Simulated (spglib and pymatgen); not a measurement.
## Ba(ZnGe)2 in I4/mmm

```cif
data_Ba2Ge4Zn4
_chemical_formula_sum 'Ba2 Zn4 Ge4'
_space_group_name_H-M_alt 'I4/mmm'
_space_group_IT_number 139
_space_group_name_Hall '-I 4 2'
_cell_length_a 4.54744
_cell_length_b 4.54744
_cell_length_c 10.50548
_cell_angle_alpha 90.000
_cell_angle_beta 90.000
_cell_angle_gamma 90.000
loop_
_atom_site_label
_atom_site_type_symbol
_atom_site_symmetry_multiplicity
_atom_site_Wyckoff_symbol
_atom_site_fract_x
_atom_site_fract_y
_atom_site_fract_z
_atom_site_occupancy
Ba1 Ba 2 a 0.00000 0.00000 0.00000 1
Zn1 Zn 4 d 0.00000 0.50000 0.25000 1
Ge1 Ge 4 e 0.00000 0.00000 0.37620 1
```

Task: Do the factor-group analysis of the Γ-point phonons.

Result: Point group 4/mmm, 5 atoms in the primitive cell, 15 modes. Γ = A1g + B1g + 2Eg + 3A2u + 3Eu. Acoustic: A2u + Eu. IR active: 2A2u + 2Eu. Raman active: A1g + B1g + 2Eg. Silent: none. (Labels as in phonopy's character tables, standard setting.)

The structure is the DFT-relaxed one (GGA, GGA+U or r2SCAN) of Materials Project entry mp-1206924. Worked out with spglib and pymatgen to 0.01 Å.
